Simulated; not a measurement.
**Structural relaxation of random alloy of the hcp Ru-Mo line, x = 0.5 (64 atoms)**

How does random alloy of the hcp Ru-Mo line, x = 0.5 (64 atoms) relax, and what do bonds, charges and levels look like afterwards?

Program: an electronic-structure code. Level of theory: Kohn-Sham DFT, PBE, PAW (set soft_2), plane waves. Results are calculated unless marked as measured.

Report form: the programs' logs are mostly left out.

**1. Starting point**

The cell holds 64 atoms: 32 Mo and 32 Ru. Cell: a = 11.010 Å, b = 11.010 Å, c = 8.880 Å, α = 90.0°, β = 90.0°, γ = 120.0°. It derives from Ru (hcp Ru-Mo) and Mo, repeated 4×4×2. Hcp Ru-Mo: 64 atoms, 32 of 64 Ru sites given to Mo at random, cell and internal coordinates interpolated linearly between the end members (Vegard's rule); not relaxed, displaced by a Gaussian of 0.02 Å. Lattice constants are starting values near those of PBE.

Limits known from the start: The host structure and its lattice constant were typed by rule, without a check against the phase diagram.

**2. Single point at the start**

The forces at the start show how far the geometry lies from a minimum of this functional.

File input.yaml:

```yaml
crystal:
  lattice:
    - [11.01, 0.0, 0.0]
    - [-5.505, 9.53494, 0.0]
    - [0.0, 0.0, 8.88]
  atoms:
    - { symbol: Mo, position: [0.00231, 0.99872, 0.99881] }
    - { symbol: Mo, position: [0.08229, 0.16848, 0.24482] }
    - { symbol: Ru, position: [0.00237, 0.9984, 0.50072] }
    - { symbol: Mo, position: [0.08441, 0.16973, 0.74536] }
    - { symbol: Mo, position: [0.99901, 0.24919, 0.00255] }
    - { symbol: Ru, position: [0.08115, 0.4163, 0.24802] }
    - { symbol: Mo, position: [0.00069, 0.25122, 0.49752] }
    - { symbol: Mo, position: [0.08636, 0.41856, 0.75113] }
[... 52 atom lines left out ...]
    - { symbol: Ru, position: [0.74802, 0.75066, 0.00113] }
    - { symbol: Ru, position: [0.83557, 0.91643, 0.24861] }
    - { symbol: Ru, position: [0.75127, 0.7505, 0.50063] }
    - { symbol: Mo, position: [0.83442, 0.9191, 0.75083] }
kpoints:
  mp_grid: { grid: [2, 2, 2] }
hamiltonian:
  xc: pbe
scf:
  occupations: { method: fermi_dirac, width: 0.1 }
output:
  forces: true
```

On the command line:

```
$ dft run input.yaml --threads 6 --pin off --max-ram 76800MiB --backend cuda --events-out ev --progress --plain --runs-dir out
```

The job ended after 3.8 s (1 × NVIDIA H100 80GB HBM3 with 6 threads of AMD EPYC 7R13 (Zen 3), shared host; peak memory 1.3 GiB; 6.5 s of CPU time).

That memory is the host's; the program planned up to 14.9 GiB on the GPU.

Read from the output:

```yaml
free_energy: -346704.0047 eV
free_energy_per_atom: -5417.2501 eV/atom
scf_cycles: 8
r_m_s_force_component: 0.4881 eV/Å
longest_force: 1.794 eV/Å
fermi_energy: 21.99 eV
```

The r.m.s. force component of 0.49 eV/Å sets the starting point.

Length of the force by element:

```csv
element,coordination,atoms,mean length of the force (eV/Å),spread,least,most
Mo,all,32,0.947,0.367,0.350,1.79
Ru,all,32,0.583,0.242,0.252,1.08
```

**3. Cell and atoms relaxed**

The cell is relaxed with the atoms, since the starting lattice needn't suit this functional.

input.yaml: that of step 2 with these lines changed.

```diff
@@ -15 +15,5 @@
   forces: true
+relax:
+  f_tol: 0.04
+  max_steps: 150
+  cell: {}
```

It took 19 s on 1 × NVIDIA H100 80GB HBM3 with 6 threads; peak memory 1.5 GiB; 47 s of CPU time.

That memory is the host's; the program planned up to 15 GiB on the GPU.

The program notes that the band table was not solved further than the SCF left it.

Step by step:

```csv
step,energy less that of the first step (eV),largest force component (eV/Å),pressure (GPa),volume (Å³)
1,0.0000,1.4964,4.92,932.22
2,-0.8339,0.8904,-6.35,975.05
3,-1.6159,0.4680,4.33,935.99
4,-2.0240,0.2851,-1.22,953.19
5,-2.2645,0.3330,0.52,948.68
6,-2.4507,0.1803,0.28,950.04
7,-2.4915,0.1219,-0.02,951.04
8,-2.4990,0.0397,-0.01,951.10
9*,-2.5052,0.0397,-0.01,951.10
```

Relaxation steps marked * repeat the geometry before them on a plane-wave basis chosen anew for their cell, so energy and pressure can jump there.

```csv
cell as run,before,after,change
a (Å),11.010,11.033,+0.2 %
b (Å),11.010,11.407,+3.6 %
c (Å),8.880,8.842,-0.4 %
α (°),90.00,90.04,+0.0 %
β (°),90.00,89.78,-0.2 %
γ (°),120.00,121.27,+1.1 %
volume (Å³/atom),14.57,14.86,+2.0 %
```

The atoms that moved most (Å, as changes of fractional coordinates times the final cell):

```csv
atom,dx,dy,dz,length
Mo4,-0.262,-0.363,0.037,0.449
Mo44,-0.325,-0.272,0.008,0.424
Mo64,-0.221,-0.302,-0.026,0.375
Mo5,0.274,0.248,-0.008,0.369
Mo49,0.265,0.168,0.067,0.321
Mo24,-0.191,-0.255,-0.014,0.319
Mo25,0.196,0.218,-0.055,0.298
Mo8,-0.262,-0.102,-0.070,0.290
```

The relaxation changed the energy by -39.1 meV/atom, and atoms moved by 0.18 Å r.m.s., 0.45 Å at most.

**4. Structure statistics after relaxation**

Bonds before and after, by the cutoffs listed below:

```csv
pair,bonds before,bonds after,mean before (Å),mean after (Å),spread before (Å),spread after (Å)
Mo-Mo,97,98,2.743,2.821,0.028,0.139
Mo-Ru,190,190,2.741,2.757,0.027,0.098
Ru-Ru,97,97,2.743,2.741,0.032,0.053
```

Density 11.0 g/cm³, 14.86 Å³ an atom.

Pair distribution functions g(r), in bins of 0.1 Å:

```csv
r (Å),total,Mo-Mo,Mo-Ru,Ru-Ru
2.45,0.00,0.00,0.00,0.00
2.55,0.06,0.00,0.11,0.00
2.65,4.75,4.39,5.55,3.51
2.75,9.37,6.47,8.73,13.60
2.85,2.51,2.93,2.63,1.83
2.95,1.15,2.06,1.18,0.17
3.05,0.72,2.23,0.32,0.00
3.15,0.04,0.15,0.00,0.00
3.25,0.03,0.14,0.00,0.00
3.35,0.07,0.27,0.00,0.00
3.45,0.19,0.74,0.00,0.00
3.55,0.21,0.35,0.23,0.00
3.65,0.20,0.11,0.33,0.00
3.75,0.53,0.74,0.47,0.42
3.85,1.10,0.29,0.85,2.39
3.95,1.07,0.48,1.10,1.62
4.05,0.72,0.63,0.99,0.27
4.15,0.30,0.43,0.34,0.09
4.25,0.25,0.57,0.21,0.00
4.35,0.47,0.54,0.47,0.39
4.45,0.78,0.97,0.71,0.75
4.55,0.71,1.35,0.71,0.07
4.65,1.41,1.57,1.57,0.95
4.75,2.95,1.51,2.65,4.97
4.85,1.78,1.44,1.70,2.27
4.95,1.33,1.39,1.48,0.97
5.05,1.21,1.56,1.50,0.29
5.15,1.88,2.12,1.73,1.94
5.25,2.08,1.77,1.88,2.80
5.35,1.07,1.39,1.40,0.10
5.45,0.83,0.90,0.80,0.84
5.55,0.71,0.77,0.58,0.92
5.65,0.43,0.51,0.51,0.18
5.75,0.37,0.31,0.49,0.18
5.85,0.36,0.56,0.43,0.00
5.95,0.28,0.21,0.35,0.21
6.05,0.50,0.28,0.44,0.85
6.15,0.67,0.27,0.57,1.25
6.25,0.60,0.53,0.59,0.72
6.35,0.95,0.99,1.15,0.51
6.45,1.08,1.10,1.17,0.89
6.55,1.36,1.00,1.29,1.86
6.65,1.02,1.17,1.08,0.74
6.75,1.27,1.62,1.25,0.97
```

Neighbours by pair of elements; one cutoff, the widest of the pairs' first minima of g(r), serves all pairs of this metal:

```csv
pair A-B,cutoff (Å),bonds,mean length (Å),spread (Å),shortest (Å),B about A,A about B
Mo-Mo,3.27,98,2.82,0.139,2.61,6.12,6.12
Mo-Ru,3.27,190,2.76,0.098,2.58,5.94,5.94
Ru-Ru,3.27,97,2.74,0.053,2.65,6.06,6.06
```

How many atoms have how many bonded neighbours:

```csv
element,mean,12,13
Mo,12.1,30,2
Ru,12,32,0
```

Bond length by coordination (bonds to H left out):

```csv
element,coordination,atoms,mean bond length (Å)
Mo,12,30,2.79
Mo,13,2,2.86
```

First main peaks of g(r), for some of the pairs, lie near 2.74 Å (Mo-Mo), 2.73 Å (Mo-Ru) and 2.74 Å (Ru-Ru). Counting bonds as in the table, 94 % of Mo atoms have 12 and all Ru atoms have 12 bonded neighbours.

**5. Single point at the relaxed geometry**

The electronic structure is read at the final geometry, in a run of its own.

File input.yaml:

```yaml
crystal:
  lattice:
    - [11.03098, -0.23152, 0.02136]
    - [-5.71599, 9.8717, -0.0036]
    - [0.01723, 0.00659, 8.84164]
  atoms:
    - { symbol: Mo, position: [0.01011, 0.98933, 0.00261] }
    - { symbol: Mo, position: [0.06301, 0.15054, 0.2543] }
    - { symbol: Ru, position: [0.99979, 0.98879, 0.49697] }
    - { symbol: Mo, position: [0.04108, 0.13199, 0.74969] }
    [... 54 atom lines left out ...]
    - { symbol: Mo, position: [0.75501, 0.50709, 0.49867] }
    - { symbol: Mo, position: [0.82582, 0.66168, 0.75667] }
    - { symbol: Ru, position: [0.75027, 0.74141, 0.00441] }
    - { symbol: Ru, position: [0.82896, 0.90439, 0.25246] }
    - { symbol: Ru, position: [0.74738, 0.7421, 0.49503] }
    - { symbol: Mo, position: [0.79807, 0.88767, 0.74796] }
kpoints:
  mp_grid: { grid: [2, 2, 2] }
hamiltonian:
  xc: pbe
scf:
  occupations: { method: fermi_dirac, width: 0.1 }
output:
  forces: true
  stress: true
  populations: true
  dos:
    method: { smearing: { sigma: 0.08 } }
    de: 0.05
    projected: { site_lists: { Mo: [Mo], Ru: [Ru] } }
  eigenvalues: true
  write_density: true
  write_potential: true
  volumetric_format: npy
```

Run time: 6.8 s. Hardware: 1 × NVIDIA H100 80GB HBM3 with 6 threads; peak memory 2.5 GiB.

That memory is the host's; the program planned up to 16.8 GiB on the GPU.

Numbers from this run:

| Property | Result |
| --- | --- |
| free energy | -346706.5100 eV |
| free energy per atom | -5417.2892 eV/atom |
| SCF cycles | 8 |
| pressure | -0.008659 GPa |
| r.m.s. force component | 0.01234 eV/Å |
| longest force | 0.05371 eV/Å |
| Fermi energy | 21.56 eV |
| levels partly filled by over 2 per cent | 196 |
| spilling of the projection | 0.005105 |

Löwdin charges by element and coordination (they lack the spilled electrons, 0.077 e an atom on average):

```csv
element,coordination,atoms,mean charge (e),spread,least,most
Mo,all,32,0.0877,0.0127,0.0509,0.112
Mo,12,30,0.0884,0.0127,0.0509,0.112
Mo,13,2,0.0769,0.0057,0.0711,0.0826
Ru,all,32,0.0654,0.0079,0.0544,0.0876
```

States in the cell by windows of 1 eV, zero at the Fermi level; the larger projections on atomic orbitals stand beside the total:

```csv
from (eV),to (eV),total,Ru d,Mo d,Ru s,Mo s
-18,-8,0.0,0.0,0.0,0.0,0.0
-8,-7,0.3,0.0,0.0,0.1,0.1
-7,-6,4.9,0.1,0.1,2.5,2.1
-6,-5,30.1,12.7,7.6,5.4,4.1
-5,-4,86.1,44.3,28.3,6.2,6.3
-4,-3,82.9,45.6,30.7,2.4,2.8
-3,-2,79.7,43.2,31.5,1.8,1.9
-2,-1,91.6,49.8,34.4,2.6,2.7
-1,0,72.6,34.0,32.3,1.9,2.0
0,1,58.9,24.4,29.2,1.5,1.7
1,2,63.5,27.8,31.7,1.2,1.1
```

The stored curve holds about 448 of the 960 electrons; the rest, give or take the few that broadening carries across the Fermi level, lie in deeper levels below its range.

The levels nearest the highest filled one (over half full), pooled over k-points and spins:

```csv
level less the highest filled one (eV),occupation
-0.0195,1.13
-0.017,1.12
-0.0148,1.11
-0.0124,1.10
-0.0034,1.05
0,1.03
0.0092,0.989
0.0126,0.972
0.0136,0.967
0.016,0.955
0.0176,0.947
0.0191,0.94
```

Valence density in the ab plane at fractional z = 0.000, with atoms of Mo and Ru within 0.2 Å of it. It is the smooth field of the valence electrons, not physical close to the nuclei.

Ten even steps from '0' (0.23 × 1e0 e/Å³) to '9' (9.82 × 1e0 e/Å³), each cell a mean:
```
6410015872000157520000244200026
2100012210000022000000010000023
0000000000000000000000000000000
0000000011100000111000000000000
4520000355200002553100024300001
9830003664100025652001598400027
8410013431000024420003896100148
2000000000000001000002431000023
0000000000000000000000000000000
0110000012210000000000001100000
6751000256510001331000146410002
9840001466300025641002698400027
6300001342000156520003774000036
1000000000000133100001210000011
0000000000000000000000000000000
0121000000000000000000001210000
3553000133100001331000135520000
6641003797200035641000466410003
4310016984000146520001343100003
0000013420000122100000000000000
0000000000000000000000000000000
0000000001000000110000001110000
2320000255200003662000025530000
6630003897200049961000256520013
```
Columns run along a (11.0 Å), rows up along b (11.4 Å). Atoms in or near the plane, at fractional coordinates: Mo at (0.01, 0.99), Mo at (0.04, 0.28), Ru at (0.01, 0.51), Ru at (0.00, 0.75), Ru at (0.25, 0.00), Ru at (0.25, 0.24), Mo at (0.28, 0.52), Mo at (0.26, 0.77), Ru at (0.51, 0.01), Mo at (0.51, 0.25), Mo at (0.51, 0.49), Mo at (0.53, 0.77), Mo at (0.78, 0.02), Mo at (0.77, 0.27) and more.

[end of part 1 of 2]

[Logs are printed without paths, hosts, clocks, repeated set-up lines and the standing remarks that a program may print on its own settings, such as how far it seeks lower states.]

[Hosts, paths, dates, database ids (printed as entryN), source tags and the programs' standing remarks are cut or masked in the printed files.]
